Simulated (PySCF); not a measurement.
Gas-phase reaction: CH3CF3 = CH2CHF + F2

Method: PySCF energies (xtb for GFN2) plus ideal-gas RRHO corrections (1 bar). † marks an energy on the PBE0/def2-TZVP geometry and frequencies; other levels use their own. MP2 and CCSD(T) freeze the core. 6-31G* has spherical d functions here. All species are closed-shell singlets. B3LYP is the form with VWN-RPA correlation. MP2 isn't extrapolated to the basis-set limit. CCSD(T) isn't extrapolated to the basis-set limit.

```csv
level,"ΔH°(298 K), kJ"
B3LYP/6-31G*,615
CCSD(T)/def2-SVP†,627
GFN2-xTB,[?]
M06-2X/def2-TZVP†,640
MP2/def2-SVP†,[?]
PBE/def2-TZVP†,[?]
PBE0/def2-SVP†,656
PBE0/def2-TZVP,[?]
LDA/def2-TZVP†,661
ωB97X-V/def2-TZVP†,629
```

Some entries are withheld; supply them.


- GFN2-xTB, ΔH°(298 K), kJ: 520
- MP2/def2-SVP†, ΔH°(298 K), kJ: 658
- PBE/def2-TZVP†, ΔH°(298 K), kJ: 585
- PBE0/def2-TZVP, ΔH°(298 K), kJ: 625
